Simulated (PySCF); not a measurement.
Gas-phase reaction: 2 InHCl2 + 5 C2H4 → 2 In(CH3)3 + 4 CHCl

Method: PySCF energies plus ideal-gas RRHO corrections (1 bar). † marks an energy on the PBE0/def2-TZVP geometry and frequencies. MP2 and CCSD(T) freeze the core. All species are closed-shell singlets. B3LYP is the form with VWN-RPA correlation. In: scalar-relativistic def2 core potential, no spin-orbit coupling. InHCl2: computed as isolated molecules; such fragments, hydroxides, amides, oligomers or adducts are transient or little studied in the gas. MP2 isn't extrapolated to the basis-set limit. CCSD(T) isn't extrapolated to the basis-set limit. Warning, large T1 diagnostic: CHCl (CCSD(T)/def2-SVP†).

```tsv
level	ΔH°(298 K), kJ
B3LYP/def2-TZVP†	1598
CCSD(T)/def2-SVP†	___
HF/def2-TZVP†	1643
MP2/def2-SVP†	1721
MP2/def2-TZVPP†	___
PBE/def2-TZVP†	1541
r2SCAN/def2-TZVP†	___
LDA/def2-TZVP†	___
ωB97M-V/def2-TZVP†	1552
```

Problem. Some entries are withheld; supply them.

Solution. 
- CCSD(T)/def2-SVP†, ΔH°(298 K), kJ: 1653
- MP2/def2-TZVPP†, ΔH°(298 K), kJ: 1596
- r2SCAN/def2-TZVP†, ΔH°(298 K), kJ: 1592
- LDA/def2-TZVP†, ΔH°(298 K), kJ: 1572
